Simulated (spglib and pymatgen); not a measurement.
Gd3P4Pd7 in C2/m

Space group C2/m (No. 12); a = 15.4110 Å, b = 4.0103 Å, c = 9.4229 Å, α = 90.00°, β = 125.76°, γ = 90.00°

| atom | site | symmetry | x | y | z |
|---|---|---|---|---|---|
| Gd | 4i | m | 0.3196 | 0.0000 | 0.3231 |
| Gd | 2a | 2/m | 0.0000 | 0.0000 | 0.0000 |
| P | 4i | m | 0.1592 | 0.5000 | 0.2543 |
| P | 4i | m | 0.1056 | 0.0000 | 0.8191 |
| Pd | 4i | m | 0.1952 | 0.5000 | 0.0297 |
| Pd | 4i | m | 0.0097 | 0.5000 | 0.2833 |
| Pd | 4i | m | 0.1670 | 0.0000 | 0.4199 |
| Pd | 2c | 2/m | 0.5000 | 0.5000 | 0.5000 |

### Question
How many optical modes are there at Γ, of which symmetry, and which show in IR and Raman spectra?

### Answer
Point group 2/m, 14 atoms in the primitive cell, 42 modes. Γ = 12Ag + 6Bg + 8Au + 16Bu. Acoustic: Au + 2Bu. IR active: 7Au + 14Bu. Raman active: 12Ag + 6Bg. Silent: none. (Labels as in phonopy's character tables, standard setting.)

Structure: Materials Project mp-647029, relaxed with DFT. Worked out with spglib and pymatgen to 0.01 Å.
